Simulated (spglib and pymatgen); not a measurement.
```yaml
crystal:
  lattice:
    - [3.55335, 2.05153, 2.27285]
    - [-3.55335, 2.05153, 2.27285]
    - [0.00000, -4.10306, 2.27285]
  atoms:
    - { symbol: Sr, position: [0.50000, 0.50000, 0.50000] }
    - { symbol: Cr, position: [0.00000, 0.00000, 0.00000] }
    - { symbol: F, position: [0.72056, 0.07691, 0.72056] }
    - { symbol: F, position: [0.27944, 0.92309, 0.27944] }
    - { symbol: F, position: [0.72056, 0.72056, 0.07691] }
    - { symbol: F, position: [0.27944, 0.27944, 0.92309] }
    - { symbol: F, position: [0.07691, 0.72056, 0.72056] }
    - { symbol: F, position: [0.92309, 0.27944, 0.27944] }
```

Task: Give the reciprocal lattice vectors (with 2π) and the volume of the Brillouin zone.

Result: rows in 1/Å:
```
 0.8841   0.5104   0.9215
-0.8841   0.5104   0.9215
 0.0000  -1.0209   0.9215
```

Zone volume 2.495 Å⁻³.

Task: How many irreducible k-points remain of a Γ-centred 8×8×8 mesh, with time reversal?

Result: 65 of 512.

Task: Which high-symmetry points and path would a band plot use?

Result: One answer among several that fit: the path of Hinuma et al. (seekpath, lattice type hR2): Γ–L, L–T, T–P_0, P_2–Γ, Γ–F.

```csv
point,k1,k2,k3
Γ,0.0000,0.0000,0.0000
L,0.5000,0.0000,0.0000
T,0.5000,-0.5000,0.5000
P_0,0.3712,-0.6288,0.3712
P_2,0.3712,0.3712,0.3712
F,0.5000,-0.5000,0.0000
```

Structure: Materials Project mp-554332, relaxed with DFT. (spglib and pymatgen; tolerance 0.01 Å.)
